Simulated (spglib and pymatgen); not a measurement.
```yaml
crystal:
  lattice:
    - [4.07887, 0.00000, 0.00000]
    - [0.00000, 2.00353, 10.75144]
    - [0.00000, -2.00353, 10.75144]
  atoms:
    - { symbol: Y, position: [0.50000, 0.77740, 0.77740] }
    - { symbol: Y, position: [0.50000, 0.11390, 0.11390] }
    - { symbol: Co, position: [0.00000, 0.55450, 0.55450] }
    - { symbol: Ge, position: [0.50000, 0.50010, 0.50010] }
    - { symbol: Ge, position: [0.50000, 0.38350, 0.38350] }
    - { symbol: Ge, position: [0.00000, 0.99910, 0.99910] }
    - { symbol: Ge, position: [0.00000, 0.88150, 0.88150] }
    - { symbol: Ge, position: [0.00000, 0.66100, 0.66100] }
    - { symbol: Ge, position: [0.00000, 0.23610, 0.23610] }
```

Q: Give the reciprocal lattice vectors (with 2π) and the volume of the Brillouin zone.

A: rows in 1/Å:
```
 1.5404   0.0000   0.0000
 0.0000   1.5680   0.2922
 0.0000  -1.5680   0.2922
```

Zone volume 1.412 Å⁻³.

Q: Reduce the Γ-centred 8×8×8 Monkhorst–Pack mesh by symmetry and time reversal: how many points are left?

A: 105 of 512.

Coordinates from mp-1206790 of the Materials Project (computed, not measured). Analysis: spglib and pymatgen, 0.01 Å.
